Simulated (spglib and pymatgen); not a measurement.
## GdVB₄ structure problem

Space group Pbam (No. 55); a = 6.025 Å, b = 11.669 Å, c = 3.473 Å, α = β = γ = 90.00°

```tsv
atom	site	symmetry	x	y	z
Gd	4g	..m	0.1243	0.1515	0.0000
V	4g	..m	0.1267	0.4176	0.0000
B	4h	..m	0.2854	0.3148	0.5000
B	4h	..m	0.3633	0.4673	0.5000
B	4h	..m	0.3862	0.0472	0.5000
B	4h	..m	0.4777	0.1917	0.5000
```

Q: Which reflections appear in the electron diffraction pattern down [211]?

A: one of each Friedel pair, out to 0.98 1/Å (kinematic intensities, thin crystal, no double diffraction; above 0.5 % of the strongest):

```csv
hkl,g (1/Å),d (Å),I (%)
1 -2 0,0.239,4.191,15
1 -1 -1,0.343,2.914,5.0
1 -3 1,0.420,2.380,99
2 -3 -1,0.509,1.964,100
2 -5 1,0.614,1.629,17
1 -4 2,0.690,1.448,21
3 -6 0,0.716,1.397,2.7
3 -7 1,0.831,1.203,39
3 -4 -2,0.835,1.198,27
1 1 -3,0.884,1.131,0.9
2 -1 -3,0.929,1.076,42
1 -5 3,0.978,1.022,3.6
```

The structure is the DFT-relaxed one (GGA, GGA+U or r2SCAN) of Materials Project entry mp-1191160. Analysis: spglib and pymatgen, 0.01 Å.
